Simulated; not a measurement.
Input (MP2/LANL2DZ): The .json file is the Basis Set Exchange's LANL2DZ.

Input for the program:
```yaml
crystal:
  periodic: [false, false, false]
  atoms:
    - {symbol: C, position_ang: [-1.73210000, -0.03807900, 0.20717400]}
    - {symbol: C, position_ang: [-0.41943800, -0.00922100, 0.05016800]}
    - {symbol: Cl, position_ang: [0.55798300, -1.43856200, 0.04393500]}
    - {symbol: Cl, position_ang: [0.46903200, 1.46114000, -0.16677500]}
    - {symbol: H, position_ang: [-2.30348900, 0.87811500, 0.20466800]}
    - {symbol: H, position_ang: [-2.24654600, -0.97814600, 0.33955500]}
basis:
  gaussian:
    orbitals: LANL2DZ.json
magnetization: {spin_polarized: false}
correlation: {method: mp2, electrons: outside_noble_gas}
```

Output:

```
Functional definition: HF
integrals: 0.01 GiB planned
544 factors; integrals over basis functions are off by at most 5.4e-4 eV
mean field: 0.08 GiB planned
mean field evaluation 1: about -2888.3998 eV, gradient 2.5e1 eV
mean field evaluation 2: about -2888.4044 eV, gradient 2.5e1 eV
mean field evaluation 4: about -2890.4038 eV, gradient 2.2e0 eV
mean field evaluation 8: about -2890.4417 eV, gradient 8.4e-2 eV
mean field -2890.44169711 eV, -106.2217731571 hartree, gradient 2.6e-6 eV, S^2 0.000000; 0 other end points of the search recorded, 0 dependent functions left out; unrestricted orbitals would lower it
mean field evaluation 16: about -2890.4419 eV, gradient 2.1e-1 eV
2 core orbitals not correlated
reference -2890.44169711 eV, -106.2217731571 hartree; 12, 12 occupied and 24, 24 virtual orbitals, 544 factors
second order -6.60021188 eV of doubles, -0.00000000 eV of singles
Total energy: -2897.04190899 eV, -106.4643264700 hartree
```

The geometry given is a B3LYP-D3(BJ)/def2-TZVP minimum.
